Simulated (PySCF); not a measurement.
Gas-phase reaction: SnO₂ + SnBr₂ → Sn₂O₂ + Br₂

Method: PySCF energies plus ideal-gas RRHO corrections (1 bar). † marks an energy on the PBE0/def2-TZVP geometry and frequencies. MP2 and CCSD(T) freeze the core. All species are closed-shell singlets. B3LYP is the form with VWN-RPA correlation. Sn: scalar-relativistic def2 core potential, no spin-orbit coupling. Br: all electrons, no relativistic terms. SnO₂, Sn₂O₂: computed as isolated molecules; such fragments, hydroxides, amides, oligomers or adducts are transient or little studied in the gas. MP2 isn't extrapolated to the basis-set limit; its ΔH°(298 K) is -111.3 kJ in def2-SVP and -111.1 kJ in def2-TZVPP. CCSD(T) isn't extrapolated to the basis-set limit; its ΔH°(298 K) is -133.9 kJ in def2-SVP and -127.1 kJ in def2-TZVPP. The harmonic model lacks anharmonicity and excited electronic states, which grow with temperature; levels with a mode under 35 cm⁻¹ are left out. Soft modes under 120 cm⁻¹ make the harmonic entropy rough for SnBr₂. Warning, large T1 diagnostic: SnO₂ (CCSD(T)/def2-SVP†).

```
level               ΔE electronic, kJ  ΔH°(298 K), kJ  ΔS°(298 K), J/K  ΔG°(2500 K), kJ
------------------  -----------------  --------------  ---------------  ---------------
B3LYP/def2-TZVP†                 -121            -121              -26              -55
BLYP/def2-TZVP†                   -92             -92              -26              -26
CCSD(T)/def2-SVP†                -134            -134              -26              -68
M06-2X/def2-TZVP†                -151            -151              -26              -85
MP2/def2-TZVPP†                  -111            -111              -26              -45
PBE0/def2-QZVP†                  -128            -128              -26              -62
r2SCAN/def2-TZVP†                -108            -108              -26              -43
ωB97M-V/def2-TZVP†               -154            -154              -26              -89
ωB97X-V/def2-TZVP†               -147            -147              -26              -81
```
ΔH° is lowest at ωB97M-V/def2-TZVP† and highest at BLYP/def2-TZVP†. No reference value is set beside these.
